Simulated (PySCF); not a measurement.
Gas-phase reaction: 3 SnH₃F + 2 SnCl₄ = 4 SnH₂Cl₂ + SnHF₃

Computed with PySCF (xtb for GFN2) and rigid-rotor harmonic-oscillator thermochemistry at 1 bar. † marks an energy on the PBE0/def2-TZVP geometry and frequencies; other levels use their own. CCSD(T) freezes the core. All species are closed-shell singlets. Sn: scalar-relativistic def2 core potential, no spin-orbit coupling. SnH₃F, SnH₂Cl₂, SnHF₃: computed as isolated molecules; such fragments, hydroxides, amides, oligomers or adducts are transient or little studied in the gas. CCSD(T) isn't extrapolated to the basis-set limit.

```json
[
 {"level": "CCSD(T)/def2-TZVPP†", "ΔH°(298 K), kJ": "-39"},
 {"level": "GFN2-xTB", "ΔH°(298 K), kJ": "17"},
 {"level": "HF/def2-TZVP†", "ΔH°(298 K), kJ": "-58"},
 {"level": "M06-2X/def2-TZVP†", "ΔH°(298 K), kJ": "[?]"},
 {"level": "PBE0/def2-TZVP", "ΔH°(298 K), kJ": "[?]"},
 {"level": "LDA/def2-TZVP†", "ΔH°(298 K), kJ": "-42"},
 {"level": "ωB97M-V/def2-TZVP†", "ΔH°(298 K), kJ": "[?]"}
]
```

Q: Complete the blanks.

A: 
- M06-2X/def2-TZVP†, ΔH°(298 K), kJ: -47
- PBE0/def2-TZVP, ΔH°(298 K), kJ: -48
- ωB97M-V/def2-TZVP†, ΔH°(298 K), kJ: -41
